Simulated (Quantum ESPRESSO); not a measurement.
Quick settings and what they miss: LuCdNi4 (P1, 6 atoms in the cell)

Self-consistent single point.

```
LuCdNi4
1.0
    0.00000     3.48061     3.48061
    3.48061     0.00000     3.48061
    3.48061     3.48061     0.00000
Lu Cd Ni
1 1 4
Direct
  0.74802   0.74311   0.74476
  0.99544   0.99058   0.01048
  0.37278   0.37199   0.36352
  0.88563   0.38842   0.37438
  0.37024   0.37736   0.86375
  0.37790   0.87854   0.39311
```

Computed with PBEsol, PSlibrary PAW (PBE) pseudopotentials (plane waves; Quantum ESPRESSO 7.5).

Base settings: ecutwfc = 50 Ry; ecutrho = 600 Ry; occupations = smearing; smearing = methfessel-paxton; degauss = 0.0147 Ry; input_dft = pbesol; K_POINTS = automatic 5 5 5 0 0 0; conv_thr = 1e-10 Ry; mixing_beta = 0.7.

Tight run (finer mesh or higher cutoff; not a proven limit): ecutwfc: 50 Ry → 70 Ry; ecutrho: 600 Ry → 840 Ry; conv_thr: 1e-10 Ry → 7.3e-11 Ry; K_POINTS: automatic 5 5 5 0 0 0 → automatic 7 7 7 0 0 0. It gave Fermi level (on the code's own zero) 13.33 eV; pressure -5.60 GPa; largest force (vector length) 1.020 eV/Å.

Quick runs, as changes from the base:
- A: the base itself
- B: ecutwfc: 50 Ry → 35 Ry; ecutrho: 600 Ry → 420 Ry; K_POINTS: automatic 5 5 5 0 0 0 → automatic 4 4 4 0 0 0
- C: ecutwfc: 50 Ry → 25 Ry; ecutrho: 600 Ry → 300 Ry; K_POINTS: automatic 5 5 5 0 0 0 → automatic 4 4 4 0 0 0
- D: ecutwfc: 50 Ry → 30 Ry; ecutrho: 600 Ry → 360 Ry; input_dft: pbesol → default; pseudopotentials: {Lu: Lu.pbe-spdn-kjpaw_psl.1.0.0.UPF, Cd: Cd.pbe-n-kjpaw_psl.1.0.0.UPF, Ni: Ni.pbe-n-kjpaw_psl.1.0.0.UPF} → {Lu: Lu.pz-spdn-kjpaw_psl.1.0.0.UPF, Cd: Cd.pz-n-kjpaw_psl.1.0.0.UPF, Ni: Ni.pz-n-kjpaw_psl.1.0.0.UPF}; K_POINTS: automatic 5 5 5 0 0 0 → automatic 6 6 6 0 0 0 [LDA (PZ)]

Energies are extrapolated to zero smearing width, which holds to low order in the width alone (under cold and Methfessel-Paxton smearing the free energy itself is taken).

Dashes: energy of D, another energy zero.

† marks runs with another functional, U, potentials or spin treatment: their distance from the tight run is not a convergence error alone.

The count of work is k-points × plane waves × bands × iterations; it is no time. Core times come from one kind of shared machine and are given to one figure; runs under 30 s give none.

The starting cell comes from a database of computed structures (which also holds hypothetical and non-ambient phases and stackings), without a prior relaxation at this level. Its atoms were displaced at random from the sites of space group no. 216. Spin polarisation is off. In the base run, with a pressure of about -7 GPa the cell is away from its equilibrium volume at this level. In the base run, forces exceed 1 eV/Å.

```tsv
run	energy less tight (meV/atom)	pressure less tight (GPa)	largest miss in a force vector (eV/Å)	count of work / tight	core time / tight (rough)
A	13.4	-0.94	0.047	0.22	0.3
B	53.9	-0.96	0.093	0.070	0.1
C	1516.3	-115.17	0.147	0.046	0.05
D†	–	-22.48	0.074	0.19	0.1
```

Among the runs at the tight run's level, the energy misses run from 13.4 to 1516.3 meV/atom.

Left out of this page: 2 runs of the series outside the window shown, repeating another row's setting, or not comparable.
